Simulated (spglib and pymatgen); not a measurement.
Simulated powder pattern, Cu Kα, λ = 1.54184 Å (kinematic, ideal powder, no thermal factors, no anomalous dispersion; the 14 strongest lines at most, above 1 %, up to 2θ = 90°):

```
2θ (°)  I/Imax (%)
------  ----------
14.17           29
14.72           22
23.01           40
23.59          100
23.74           98
24.24           45
28.13           21
28.56           19
33.67           53
33.76           40
37.94           23
37.99           20
42.18           26
42.44           25
```

### Question
To which candidate does the pattern belong?
(A) Cs2NaCo(CN)6, P2₁/c (No. 14), a = 7.5833 Å, b = 7.6826 Å, c = 13.2366 Å, α = γ = 90.00°, β = 124.94°
(B) K2NaCo(CN)6, P2₁/c (No. 14), a = 7.1045 Å, b = 7.6043 Å, c = 12.5256 Å, α = γ = 90.00°, β = 123.83°
(C) Rb2NaCo(CN)6, P2₁/c (No. 14), a = 7.3424 Å, b = 7.7298 Å, c = 12.8633 Å, α = γ = 90.00°, β = 124.34°

### Answer
C, Rb2NaCo(CN)6, P2₁/c (No. 14), a = 7.3424 Å, b = 7.7298 Å, c = 12.8633 Å, α = γ = 90.00°, β = 124.34°

Other candidates: K2NaCo(CN)6, DFT-relaxed, Materials Project mp-567824; Cs2NaCo(CN)6, DFT-relaxed, Materials Project mp-669384.

Structure: Materials Project mp-6896, relaxed with DFT. Worked out with spglib and pymatgen to 0.01 Å.
